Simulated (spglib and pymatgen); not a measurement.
The cell below is in an arbitrary setting: basis, origin, orientation and order of atoms are not standard.

```
CELL_PARAMETERS angstrom
      4.21970    -7.30873     0.00000
     12.65910    -7.30873     0.00000
      0.00000     0.00000     5.79126
ATOMIC_POSITIONS crystal
  Al 0.86645 0.40687 0.02006
  Al 0.75831 0.14563 0.02006
  Al 0.38893 0.14563 0.52006
  Al 0.75831 0.77625 0.02006
  Al 0.49707 0.40687 0.52006
  Al 0.12769 0.77625 0.27006
  Al 0.49707 0.77625 0.52006
  Al 0.12769 0.77625 0.77006
  Zr 0.12769 0.44292 0.27006
  Zr 0.12769 0.10958 0.77006
  Zr 0.41881 0.77625 0.02006
  Zr 0.70993 0.48513 0.52006
  Zr 0.54545 0.06737 0.02006
  Zr 0.83657 0.77625 0.52006
  Zr 0.83657 0.06737 0.52006
  Zr 0.12769 0.10958 0.27006
  Zr 0.41881 0.48513 0.02006
  Zr 0.12769 0.44292 0.77006
```

What is the symmetry of this crystal? Give space group, standard cell and sites.

Hexagonal, point group 6/mmm, Pearson symbol hP18; the primitive cell holds 18 atoms. Sites, in one of the equivalent choices of origin:

Space group P6₃/mcm (No. 193); a = 8.439 Å, b = 8.439 Å, c = 5.791 Å, α = 90.00°, β = 90.00°, γ = 120.00°

| atom | site | symmetry | x | y | z |
|---|---|---|---|---|---|
| Zr | 6g | m2m | 0.2911 | 0.2911 | 0.7500 |
| Zr | 4d | 3.2 | 0.3333 | 0.6667 | 0.0000 |
| Al | 6g | m2m | 0.3694 | 0.3694 | 0.2500 |
| Al | 2b | -3.m | 0.0000 | 0.0000 | 0.0000 |

Structure: Materials Project mp-570774, relaxed with DFT. (spglib and pymatgen; tolerance 0.01 Å.)
